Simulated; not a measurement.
Worked example: self-consistent single point of Ba (Im-3m, 1 atom in the cell) in the unnamed code.

Level of theory: PBE-D4, PAW files (plane waves; the unnamed code).

```
CELL_PARAMETERS angstrom
     -2.54765     2.54765     2.54765
      2.54765    -2.54765     2.54765
      2.54765     2.54765    -2.54765
ATOMIC_POSITIONS crystal
  Ba 0.00000 0.00000 0.00000
```

Reference input (self-consistent single point, DFT, PBE, plane waves, PAW files): basis.ecutwfc = 420 eV; kpoints.mp_grid.grid = 6 6 6; hamiltonian.xc = pbe; hamiltonian.pseudopotentials = {kind: paw} (an earlier, softer set of the program's PAW files); scf.occupations.method = gaussian; scf.occupations.width = 0.1 eV. This run's input differs from it in these lines:

```diff
@@ -13,2 +13,3 @@
   xc: pbe
+  dispersion: d4
   pseudopotentials: { paw: { folder: ./paw }, kind: paw }
```

The program printed (abridged):

```
SCF iter   1: F=—  HF=-5949.838344 eV  |F-HF|=—  |Δ(HF+E_count)|=         —  Δρ=4.61e-3  dr2=1.05e-2  ethr=3.10e-3  ⟨swp⟩=6.9  Hψ=1278  notcnv=0
all-band conjugate gradients solve this SCF's bands
preconditioner: auto → Kerker (q_TF=auto, 1.991 Å⁻¹)
SCF iter   2: F=—  HF=-5949.842583 eV  |F-HF|=—  |Δ(HF+E_count)|=   4.24e-3  Δρ=2.87e-3  dr2=4.70e-3  ethr=1.05e-4  ⟨swp⟩=1.0  Hψ=272  notcnv=0
   [... lines left out ...]
SCF iter   3: F=—  HF=-5949.846419 eV  |F-HF|=—  |Δ(HF+E_count)|=   3.84e-3  Δρ=2.89e-4  dr2=8.04e-5  ethr=4.70e-5  ⟨swp⟩=2.2  Hψ=177  notcnv=0
SCF iter   4: F=—  HF=-5949.846452 eV  |F-HF|=—  |Δ(HF+E_count)|=   3.22e-5  Δρ=6.13e-5  dr2=3.23e-6  ethr=8.04e-7  ⟨swp⟩=2.9  Hψ=212  notcnv=0
SCF iter   5: F=—  HF=-5949.846451 eV  |F-HF|=—  |Δ(HF+E_count)|=   9.34e-7  Δρ=1.41e-5  dr2=1.10e-7  ethr=3.23e-8  ⟨swp⟩=2.2  Hψ=222  notcnv=0
SCF iter   6: F=-5949.846451 eV  HF=-5949.846451 eV  |F-HF|=1.42e-8  |Δ(HF+E_count)|=   1.65e-8  Δρ=5.25e-6  dr2=7.60e-9  ethr=1.00e-9  ⟨swp⟩=6.1  Hψ=777  notcnv=0
SCF 1 converged in 6 iterations: F = -5949.846451 eV  dr2 = 7.60e-9
Free energy (F): -5949.846451 eV
Internal energy: -5949.838937 eV  (E = F + TS)
E sigma→0 (E₀):  -5949.842694 eV
Entropy (-TS):   -0.007513 eV (-7.513 meV/atom)
Fermi energy:    5.513465 eV
--- Forces (eV/Å), atoms counted from 1 ---
  atom   1  Ba     0.00000000     0.00000000     0.00000000
--- Stress (GPa, compression-positive) ---
       -0.616720       0.000000      -0.000000
       -0.000000      -0.616720      -0.000000
       -0.000000       0.000000      -0.616720
  P = ⅓ Tr σ = -0.6167 GPa (-6.167 kbar)
  The stress holds the Pulay correction. Without it, at fixed plane waves, as pw.x and ABINIT print it: P = -0.6210 GPa
```

The run converged in 6 iterations. Against the reference run the pressure goes from -0.27 to -0.62 GPa.

The starting cell has typed, rounded lattice constants, without a prior relaxation at this level. Its lattice was rescaled by a random factor within 2.5 % of one. The unnamed code's pressure includes its estimate of the finite-basis (Pulay) stress.

Keys are those of the unnamed code.
